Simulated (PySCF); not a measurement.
Ge2H5, SMILES [GeH2][GeH3], multiplicity 2.

Geometry optimised at PBE0-D3(BJ)/def2-TZVP. The isomer is the one that the SMILES or the coordinates give; other isomers of the formula were not compared.

These are PySCF with B3LYP/def2-TZVPD values and carry that method's errors.

Gas-phase values at a fixed geometry.

Computed frontier levels, dipole moment and polarisability:
The α spin, highest occupied and lowest empty level comes out as -5.84 and -0.39 eV and the β spin, highest occupied and lowest empty level is -8.11 and -3.25 eV. The dipole moment comes out as 0.16 D and the quadrupole, principal values (traceless, Buckingham form, about the centre of nuclear charge) comes out as -0.61, 0.11, 0.50 D·Å. The mean static polarisability is 73.5 bohr³ (10.89 Å³) and the polarisability, principal values is 62.9, 65.0, 92.5 bohr³. The ⟨S²⟩ comes out as 0.752 (pure state 0.75).
